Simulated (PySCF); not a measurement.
Gas-phase reaction: 2 GaH2Cl + C4H10 (n-butane) = 2 Ga(CH3)2Cl + H2

Energies from PySCF, thermal terms from the rigid-rotor harmonic-oscillator model, ideal gas at 1 bar. S°(298 K) at PBE0/def2-TZVP differs from the NASA 1993 table for C4H10 (n-butane) (-9 J/mol/K); whether the harmonic model or the table's entry is off was not settled. † marks an energy on the PBE0/def2-TZVP geometry and frequencies; other levels use their own. MP2 and CCSD(T) freeze the core. 6-31G* has spherical d functions here. All species are closed-shell singlets. Ga: all electrons, no relativistic terms. Methyl groups turn as free rotors in Ga(CH3)2Cl. GaH2Cl, Ga(CH3)2Cl: computed as isolated molecules; such fragments, hydroxides, amides, oligomers or adducts are transient or little studied in the gas. MP2 isn't extrapolated to the basis-set limit; its ΔH°(298 K) is -80.0 kJ in def2-SVP and -131.3 kJ in def2-TZVPP. CCSD(T) isn't extrapolated to the basis-set limit. The harmonic model lacks anharmonicity and excited electronic states, which grow with temperature; levels with a mode under 35 cm⁻¹ are left out. Internal rotation in C4H10 (n-butane) is treated as a harmonic vibration of one conformer, which makes the entropy rough.

ΔH° and ΔS° at 298 K: CCSD(T)/def2-SVP† -60 kJ, 11 J/K; HF/6-31G* -44 kJ, 10 J/K; MP2/def2-SVP† -80 kJ, 11 J/K; PBE/def2-SVP -79 kJ, 13 J/K; PBE0/def2-TZVP -97 kJ, 11 J/K.

With the heat capacities included, give log10 K (1 bar) at 500, 1000, 1200, 1400, 2500 K from CCSD(T)/def2-SVP†, HF/6-31G*, MP2/def2-SVP†, PBE/def2-SVP, PBE0/def2-TZVP.


| T (K) | CCSD(T)/def2-SVP† | HF/6-31G* | MP2/def2-SVP† | PBE/def2-SVP | PBE0/def2-TZVP |
|---|---|---|---|---|---|
| 500 | 7.1 | 5.3 | 9.1 | 9.1 | 10.9 |
| 1000 | 4.2 | 3.3 | 5.2 | 5.3 | 6.1 |
| 1200 | 3.7 | 2.9 | 4.6 | 4.6 | 5.3 |
| 1400 | 3.4 | 2.7 | 4.1 | 4.1 | 4.7 |
| 2500 | 2.3 | 1.9 | 2.7 | 2.7 | 3.0 |
